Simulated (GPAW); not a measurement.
Input and output of a self-consistent single point for Cd (P-1, 2 atoms in the cell) (GPAW).

Method of the run: PBE, GPAW PAW datasets PBE (gpaw-data 1.0.1) (plane waves; GPAW).

The change in words: atoms moved at random. Reference geometry:
```
Cd
1.0
    1.50192    -2.60140     0.00000
    1.50192     2.60140     0.00000
    0.00000     0.00000     5.66496
Cd
2
Cartesian
  1.50192   0.86713   1.41624
  1.50192  -0.86713   4.24872
```

Reference input (self-consistent single point, DFT PBE, plane waves, GPAW PAW datasets PBE (gpaw-data 1.0.1)): mode = pw; ecut = 600 eV; xc = PBE; kpts = 13 13 6; mesh shift (steps) = 0 0 0; occupations.name = methfessel-paxton; occupations.width = 0.1 eV; occupations.order = 0; nbands = -6; convergence.density = 1e-05 e/electron; symmetry.symmorphic = false; symmetry.tolerance = 0.0005. This run's input differs from it in these lines:

```diff
@@ -8,4 +8,4 @@
                     [0.000000, 0.000000, 5.664960]],
-              scaled_positions=[[0.333333, 0.666667, 0.250000],
-                                [0.666667, 0.333333, 0.750000]],
+              scaled_positions=[[0.344962, 0.667580, 0.260133],
+                                [0.655038, 0.332420, 0.739867]],
               pbc=True)
```

The program printed (abridged):

```
     iter     time        total  log10-change:
                         energy   eigst   dens
iter:   1 --:--:--    -1.960096
iter:   2 --:--:--    -1.947061   -2.03  -1.46
iter:   3 --:--:--    -1.963097   -1.51  -1.48
iter:   4 --:--:--    -1.926538   -3.61  -1.97
iter:   5 --:--:--    -1.885404   -2.35  -2.06
iter:   6 --:--:--    -1.878240   -3.39  -2.49
iter:   7 --:--:--    -1.878400c  -5.21  -2.93
iter:   8 --:--:--    -1.877804c  -4.64  -2.88
iter:   9 --:--:--    -1.877820c  -5.34  -3.52
iter:  10 --:--:--    -1.877796c  -5.90  -3.69
iter:  11 --:--:--    -1.877793c  -6.55  -4.16
iter:  12 --:--:--    -1.877793c  -8.20c -4.47
iter:  13 --:--:--    -1.877794c  -8.13c -4.51
iter:  14 --:--:--    -1.877794c  -8.32c -4.75
iter:  15 --:--:--    -1.877793c  -8.76c -4.84
iter:  16 --:--:--    -1.877793c  -8.33c -4.85
iter:  17 --:--:--    -1.877793c  -8.56c -5.03c
Converged after 17 iterations.

Dipole moment: (-0.000000, -0.000000, -0.000000) |e|*Ang

Energy contributions relative to reference atoms: (reference = -304346.236673)

Kinetic:        +10.426887
Potential:       -7.495491
External:        +0.000000
XC:              -5.027595
Entropy (-ST):   -0.002539
Local:           +0.219675
SIC:             +0.000000
--------------------------
Free energy:     -1.879063
Extrapolated:    -1.877793

Showing only first 2 kpts
 Kpt  Band  Eigenvalues  Occupancy
  0    10     -0.98211    2.00000
  0    11      4.39384    2.00000
  0    12      4.48387    2.00000
  0    13     17.68352    0.00000

  1    10     -0.99641    2.00000
  1    11      2.73897    2.00000
  1    12      6.40619    2.00000
  1    13     16.17366    0.00000

Fermi level: 7.41608

No gap
No difference between direct/indirect transitions
Energy (eV): -1.877793

Forces in eV/Ang:
  0 Cd   -0.00918    0.01612   -0.19153
  1 Cd    0.00918   -0.01612    0.19153

Stress tensor:
    -0.007935     0.000330    -0.000201
     0.000330    -0.007143     0.000334
    -0.000201     0.000334    -0.004633
Stress (GPa, Voigt): [-1.2714 -1.1445 -0.7423  0.0534 -0.0323  0.0529]
```

The run converged in 17 iterations. GPAW prints stress with tension positive. Against the reference run the free energy goes up by 5.7 meV/atom, the pressure goes from 0.83 to 1.05 GPa and the largest force goes from 0.000 to 0.192 eV/Å.

The starting cell has typed, rounded lattice constants, without a prior relaxation at this level. Its lattice was rescaled by a random factor within 2.5 % of one. For this run, on top of that: atoms moved at random.

Cost on one core of a shared machine: roughly 3 min.
